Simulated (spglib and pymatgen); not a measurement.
**NdPd3S4 in Pm-3n**

Space group Pm-3n (No. 223); a = b = c = 6.7329 Å, α = β = γ = 90.00°

```tsv
atom	site	symmetry	x	y	z
Nd	2a	m-3.	0.0000	0.0000	0.0000
Pd	6c	-4m.2	0.0000	0.5000	0.2500
S	8e	.32	0.2500	0.2500	0.2500
```

Question: Do the factor-group analysis of the Γ-point phonons.

Answer: Point group m-3m, 16 atoms in the primitive cell, 48 modes. Γ = 2A2g + 2Eg + 3T1g + 2T2g + A2u + Eu + 5T1u + 3T2u. Acoustic: T1u. IR active: 4T1u. Raman active: 2Eg + 2T2g. Silent: 2A2g + 3T1g + A2u + Eu + 3T2u. (Labels as in phonopy's character tables, standard setting.)

Question: Can this crystal be polar, piezoelectric or chiral, and how many independent tensor components has it?

Answer: Point group: m-3m
Centre of inversion: yes
Chiral (Sohncke) group: no
Spontaneous polarisation: forbidden
Dielectric tensor: 1 independent; non-zero ε11, ε22, ε33
Piezoelectric tensor: all zero
Elastic tensor: 3 independent; non-zero C11, C12, C13, C22, C23, C33, C44, C55, C66

(Cartesian frame: a along x, b in the xy plane; Voigt indices.)

The structure is the DFT-relaxed one (GGA, GGA+U or r2SCAN) of Materials Project entry mp-15227. Analysis: spglib and pymatgen, 0.01 Å.
